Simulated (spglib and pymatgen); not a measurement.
A powder of Nd₂CdCu₂ is tetragonal.

Simulated powder pattern, Ag Kα, λ = 0.560885 Å (kinematic, ideal powder, no thermal factors, no anomalous dispersion; the 18 strongest lines at most, above 1 %, up to 2θ = 30°):

```tsv
2θ (°)	I/Imax (%)
9.37	14
10.24	8.8
11.84	58
11.86	15
12.56	100
13.27	45
15.14	7.6
16.74	19
17.33	16
19.26	18
19.72	19
20.57	6.7
21.42	23
23.07	17
24.18	12
24.22	9.0
26.97	11
28.04	8.0
```

### Question
Index the lines and give the lattice centring and cell parameters.

### Answer
Centring P, a = 7.676 Å, b = 7.676 Å, c = 3.853 Å, α = 90.00°, β = 90.00°, γ = 90.00°. Lines: 9.37° (210), 10.24° (111), 11.84° (201), 11.86° (220), 12.56° (211), 13.27° (310), 15.14° (320), 16.74° (002), 17.33° (410), 19.26° (411), 19.72° (331), 20.57° (222), 21.42° (312), 23.07° (511), 24.18° (412), 24.22° (521), 26.97° (213), 28.04° (621). The structure behind the pattern has space group P4/mbm (No. 127); the lines alone need not fix it.

Structure: Materials Project mp-1080722, relaxed with DFT. By spglib and pymatgen, symprec 0.01 Å.
